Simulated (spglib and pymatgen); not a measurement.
**MgAlSi: one structure**

Space group Pnma (No. 62); a = 6.668 Å, b = 3.973 Å, c = 8.120 Å, α = 90.00°, β = 90.00°, γ = 90.00°

```csv
atom,site,symmetry,x,y,z
Mg,4c,.m.,0.0362,0.2500,0.6716
Al,4c,.m.,0.1408,0.2500,0.0703
Si,4c,.m.,0.2609,0.2500,0.3786
```

Task: Which lines does a powder of this crystal give with Mo Kα radiation (λ = 0.71073 Å)?

Result: Simulated powder pattern, Mo Kα, λ = 0.71073 Å (kinematic, ideal powder, no thermal factors, no anomalous dispersion; the 30 strongest lines at most, above 1 %, up to 2θ = 45°):

```csv
2θ (°),I/Imax (%),hkl
15.63,88,(112)
15.85,10.0,(202)
16.00,37,(210)
16.29,24,(103)
16.77,100,(211)
18.28,56,(013)
19.08,24,(301)
19.29,33,(113)
19.47,11,(203)
20.16,16,(004)
20.61,52,(020)
21.00,39,(302)
21.71,15,(311)
22.06,15,(213)
26.38,12,(123)
28.23,15,(321)
28.50,6.9,(223)
28.99,11,(024)
29.35,20,(314)
29.59,28,(322)
30.06,9.8,(215)
31.08,7.1,(106)
33.05,22,(511)
33.16,12,(315)
33.38,9.0,(132)
33.96,12,(231)
34.76,8.0,(033)
37.59,7.5,(126)
37.75,7.3,(117)
44.75,6.9,(531)
```

Structure: Materials Project mp-4499, relaxed with DFT. Worked out with spglib and pymatgen to 0.01 Å.
